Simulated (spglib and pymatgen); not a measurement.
Space group Pnnm (No. 58); a = 8.8948 Å, b = 17.2167 Å, c = 3.2151 Å, α = β = γ = 90.00°

```csv
atom,site,symmetry,x,y,z
Al,2a,..2/m,0.0000,0.0000,0.0000
Al,4g,..m,0.0210,0.7979,0.0000
Al,4g,..m,0.0288,0.4016,0.0000
Au,4g,..m,0.3445,0.0143,0.0000
Au,4g,..m,0.3616,0.1864,0.0000
Au,4g,..m,0.3262,0.4046,0.0000
Au,4g,..m,0.1349,0.1068,0.5000
Au,4g,..m,0.6697,0.2127,0.0000
```

**Question.** Which lines does a powder of this crystal give with neutron radiation (λ = 1.5401 Å)?

**Answer.** Simulated powder pattern, neutron, λ = 1.5401 Å (kinematic, ideal powder, no thermal factors, coherent scattering alone; the 30 strongest lines at most, above 1 %, up to 2θ = 90°):

| 2θ (°) | d (Å) | I/Imax (%) | hkl |
|---|---|---|---|
| 27.75 | 3.211 | 12 | (150) |
| 29.51 | 3.024 | 14 | (101) |
| 38.26 | 2.350 | 100 | (051) |
| 40.09 | 2.247 | 79 | (350) |
| 40.52 | 2.224 | 8.0 | (400) |
| 41.38 | 2.180 | 83 | (301) |
| 41.93 | 2.152 | 9.1 | (270)+(080) |
| 43.20 | 2.092 | 8.0 | (180) |
| 43.60 | 2.073 | 8.2 | (430) |
| 53.14 | 1.722 | 21 | (0 10 0) |
| 56.95 | 1.615 | 15 | (451) |
| 57.24 | 1.608 | 28 | (002)+(390) |
| 62.59 | 1.482 | 13 | (600) |
| 67.08 | 1.394 | 15 | (481) |
| 69.50 | 1.351 | 47 | (3 10 1) |
| 71.67 | 1.315 | 9.7 | (571) |
| 72.17 | 1.307 | 62 | (352) |
| 73.44 | 1.288 | 7.6 | (272)+(082) |
| 74.33 | 1.275 | 6.9 | (182) |
| 74.62 | 1.270 | 7.2 | (432) |
| 75.57 | 1.257 | 14 | (2 12 1) |
| 75.78 | 1.254 | 36 | (651) |
| 78.81 | 1.213 | 12 | (1 13 1) |
| 81.33 | 1.182 | 6.9 | (701) |
| 81.90 | 1.175 | 23 | (0 10 2) |
| 83.41 | 1.157 | 14 | (731) |
| 85.18 | 1.138 | 7.6 | (4 13 0) |
| 86.54 | 1.123 | 11 | (6 10 0) |
| 89.46 | 1.094 | 8.3 | (780) |
| 89.92 | 1.090 | 17 | (602) |

Coordinates from mp-30550 of the Materials Project (computed, not measured). Analysis: spglib and pymatgen, 0.01 Å.
